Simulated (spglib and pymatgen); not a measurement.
LiMg$_{5}$ in Cm

```cif
data_Li2Mg10
_chemical_formula_sum 'Li2 Mg10'
_space_group_name_H-M_alt 'Cm'
_space_group_IT_number 8
_space_group_name_Hall 'C -2y'
_cell_length_a 11.52113
_cell_length_b 3.15233
_cell_length_c 7.47911
_cell_angle_alpha 90.000
_cell_angle_beta 104.554
_cell_angle_gamma 90.000
loop_
_space_group_symop_operation_xyz
  'x, y, z'
  'x, -y, z'
  'x+1/2, y+1/2, z'
  'x+1/2, -y+1/2, z'
loop_
_atom_site_label
_atom_site_type_symbol
_atom_site_symmetry_multiplicity
_atom_site_Wyckoff_symbol
_atom_site_fract_x
_atom_site_fract_y
_atom_site_fract_z
_atom_site_occupancy
Li1 Li 2 a 0.38924 0.00000 0.27905 1
Mg1 Mg 2 a 0.49829 0.50000 0.00477 1
Mg2 Mg 2 a 0.16872 0.50000 0.33185 1
Mg3 Mg 2 a 0.05384 0.00000 0.60581 1
Mg4 Mg 2 a 0.33394 0.00000 0.66523 1
Mg5 Mg 2 a 0.22264 0.50000 0.94663 1
```

### Question
How many optical modes are there at Γ, of which symmetry, and which show in IR and Raman spectra?

### Answer
Point group m, 6 atoms in the primitive cell, 18 modes. Γ = 12A' + 6A''. Acoustic: 2A' + A''. IR active: 10A' + 5A''. Raman active: 10A' + 5A''. Silent: none. (Labels as in phonopy's character tables, standard setting.)

Structure: Materials Project mp-1094609, relaxed with DFT. Analysis: spglib and pymatgen, 0.01 Å.
